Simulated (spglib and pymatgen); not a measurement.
Space group Fm-3m (No. 225); a = b = c = 7.9346 Å, α = β = γ = 90.00°

| atom | site | symmetry | x | y | z |
|---|---|---|---|---|---|
| Sr | 8c | -43m | 0.2500 | 0.2500 | 0.2500 |
| Ni | 4a | m-3m | 0.0000 | 0.0000 | 0.0000 |
| Ru | 4b | m-3m | 0.5000 | 0.5000 | 0.5000 |
| O | 24e | 4m.m | 0.0000 | 0.0000 | 0.2563 |

**Question.** How many optical modes are there at Γ, of which symmetry, and which show in IR and Raman spectra?

**Answer.** Point group m-3m, 10 atoms in the primitive cell, 30 modes. Γ = A1g + Eg + T1g + 2T2g + 5T1u + T2u. Acoustic: T1u. IR active: 4T1u. Raman active: A1g + Eg + 2T2g. Silent: T1g + T2u. (Labels as in phonopy's character tables, standard setting.)

**Question.** State what symmetry allows for the dielectric, piezoelectric and elastic tensors.

**Answer.** 
| Property | Value |
|---|---|
| Point group | m-3m |
| Centre of inversion | yes |
| Chiral (Sohncke) group | no |
| Spontaneous polarisation | forbidden |
| Dielectric tensor | 1 independent; non-zero ε11, ε22, ε33 |
| Piezoelectric tensor | all zero |
| Elastic tensor | 3 independent; non-zero C11, C12, C13, C22, C23, C33, C44, C55, C66 |

(Cartesian frame: a along x, b in the xy plane; Voigt indices.)

Structure: Materials Project mp-1078758, relaxed with DFT. Analysis: spglib and pymatgen, 0.01 Å.
